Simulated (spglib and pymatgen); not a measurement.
**Ag2SeO3: a form to analyse**

Ag$_{2}$SeO$_{3}$: monoclinic, a = 5.0065 Å, b = 10.1975 Å, c = 7.4394 Å, α = 90.00°, β = 93.57°, γ = 90.00°.

**Question.** Give the spacings of the planes (1 -1 1) and (-2 3 3) and the angle between them.

**Answer.** d(1 -1 1) = 3.749 Å, d(-2 3 3) = 1.602 Å, angle between normals 108.5°; both lie in the zone [-6 -5 1].

**Question.** Give the spacings of the planes (1 2 -1) and (112) and the angle between them.

**Answer.** d(1 2 -1) = 3.274 Å, d(112) = 2.785 Å, angle between normals 77.0°; both lie in the zone [5 -3 -1].

**Question.** Give the spacings of the planes (-1 1 0) and (312) and the angle between them.

**Answer.** d(-1 1 0) = 4.487 Å, d(312) = 1.470 Å, angle between normals 138.7°; both lie in the zone [1 1 -2].

The structure is the DFT-relaxed one (GGA, GGA+U or r2SCAN) of Materials Project entry mp-16913. (spglib and pymatgen; tolerance 0.01 Å.)
